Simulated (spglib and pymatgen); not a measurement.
**Ba₂CaWN₄: one structure**

Space group Fddd, origin choice 1 (No. 70); a = 10.9541 Å, b = 12.1084 Å, c = 18.0792 Å, α = 90.00°, β = 90.00°, γ = 90.00°

| atom | site | symmetry | x | y | z |
|---|---|---|---|---|---|
| Ba | 16e | 2.. | 0.3199 | 0.0000 | 0.0000 |
| Ba | 16g | ..2 | 0.0000 | 0.0000 | 0.1115 |
| Ca | 16g | ..2 | 0.0000 | 0.0000 | 0.3384 |
| W | 16f | .2. | 0.0000 | 0.2427 | 0.0000 |
| N | 32h | 1 | 0.0093 | 0.1666 | 0.5848 |
| N | 32h | 1 | 0.1397 | 0.1511 | 0.0080 |

**Question.** List the strongest reflections for Cu Kα radiation (λ = 1.54184 Å).

**Answer.** Simulated powder pattern, Cu Kα, λ = 1.54184 Å (kinematic, ideal powder, no thermal factors, no anomalous dispersion; the 30 strongest lines at most, above 1 %, up to 2θ = 90°):

```tsv
2θ (°)	I/Imax (%)	hkl
18.95	10	(202)
19.64	13	(004)
21.88	6.7	(220)
25.96	15	(311)
26.99	9.6	(115)
27.82	5.3	(133)
29.51	31	(040)
29.57	100	(224)
32.70	13	(400)
33.46	11	(331)
34.29	14	(135)
37.39	13	(422)
39.89	12	(008)
44.62	11	(440)
45.21	5.2	(351)
45.96	5.3	(228)
47.30	7.7	(426)
50.39	11	(048)
51.04	7.1	(602)
52.39	22	(264)
52.54	4.9	(319)
53.95	4.3	(535)
56.44	4.6	(624)
60.06	6.8	(642)
61.38	5.5	(448)
65.25	4.5	(466)
66.15	5.9	(2 2 12)
71.39	4.8	(822)
81.37	4.5	(6 4 10)
84.75	4.8	(2 10 4)
```

The structure is the DFT-relaxed one (GGA, GGA+U or r2SCAN) of Materials Project entry mp-669377. Analysis: spglib and pymatgen, 0.01 Å.
